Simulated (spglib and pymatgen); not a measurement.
```cif
data_Br4Mn4S8Sb4
_chemical_formula_sum 'Mn4 Sb4 S8 Br4'
_space_group_name_H-M_alt 'C2/m'
_space_group_IT_number 12
_space_group_name_Hall '-C 2y'
_cell_length_a 12.72571
_cell_length_b 3.86265
_cell_length_c 9.59899
_cell_angle_alpha 90.000
_cell_angle_beta 91.459
_cell_angle_gamma 90.000
loop_
_atom_site_label
_atom_site_type_symbol
_atom_site_symmetry_multiplicity
_atom_site_Wyckoff_symbol
_atom_site_fract_x
_atom_site_fract_y
_atom_site_fract_z
_atom_site_occupancy
Mn1 Mn 2 a 0.00000 0.00000 0.00000 1
Mn2 Mn 2 c 0.50000 0.50000 0.50000 1
Sb1 Sb 4 i 0.28964 0.00000 0.19057 1
S1 S 4 i 0.13795 0.50000 0.05048 1
S2 S 4 i 0.07452 0.00000 0.75756 1
Br1 Br 4 i 0.36733 0.00000 0.56919 1
```

### Question
How many optical modes are there at Γ, of which symmetry, and which show in IR and Raman spectra?

### Answer
Point group 2/m, 10 atoms in the primitive cell, 30 modes. Γ = 8Ag + 4Bg + 6Au + 12Bu. Acoustic: Au + 2Bu. IR active: 5Au + 10Bu. Raman active: 8Ag + 4Bg. Silent: none. (Labels as in phonopy's character tables, standard setting.)

Coordinates from mp-554061 of the Materials Project (computed, not measured). By spglib and pymatgen, symprec 0.01 Å.
